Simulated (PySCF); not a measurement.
(Z)-1-bromo-1,2-difluoroprop-1-ene (C₃H₃BrF₂), SMILES C/C(F)=C(\F)Br. The structure is a stationary point at PBE-D3(BJ)/def2-SVP.

### Question
Give the equilibrium geometry at PBE-D3(BJ)/def2-SVP (PySCF confirms it by a frequency run) as Cartesian coordinates in Å, and its point group. (An estimate is asked for; the answer gives what the named calculation found.)

### Answer
point group Cs.
```xyz
9

C     -0.1763     2.8061     0.0000
C      0.2909     1.3933     0.0000
F      1.6274     1.2273     0.0000
C     -0.5034     0.2998     0.0000
F     -1.8378     0.4109     0.0000
Br     0.1455    -1.4650     0.0000
H      0.2059     3.3411    -0.8950
H      0.2059     3.3411     0.8950
H     -1.2799     2.8521     0.0000
```
Charge 0, spin multiplicity 1.
